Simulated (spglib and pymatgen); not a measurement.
## LaCu₃Ni₂ in P6/mmm

```cif
data_Cu3LaNi2
_chemical_formula_sum 'La1 Cu3 Ni2'
_space_group_name_H-M_alt 'P6/mmm'
_space_group_IT_number 191
_space_group_name_Hall '-P 6 2'
_cell_length_a 5.01020
_cell_length_b 5.01020
_cell_length_c 4.04750
_cell_angle_alpha 90.000
_cell_angle_beta 90.000
_cell_angle_gamma 120.000
loop_
_atom_site_label
_atom_site_type_symbol
_atom_site_symmetry_multiplicity
_atom_site_Wyckoff_symbol
_atom_site_fract_x
_atom_site_fract_y
_atom_site_fract_z
_atom_site_occupancy
La1 La 1 a 0.00000 0.00000 0.00000 1
Cu1 Cu 3 g 0.50000 0.50000 0.50000 1
Ni1 Ni 2 c 0.33333 0.66667 0.00000 1
```

Problem. How many optical modes are there at Γ, of which symmetry, and which show in IR and Raman spectra?

Solution. Point group 6/mmm, 6 atoms in the primitive cell, 18 modes. Γ = B1g + E2g + 3A2u + B1u + B2u + 4E1u + E2u. Acoustic: A2u + E1u. IR active: 2A2u + 3E1u. Raman active: E2g. Silent: B1g + B1u + B2u + E2u. (Labels as in phonopy's character tables, standard setting.)

Coordinates from mp-1222942 of the Materials Project (computed, not measured). Worked out with spglib and pymatgen to 0.01 Å.
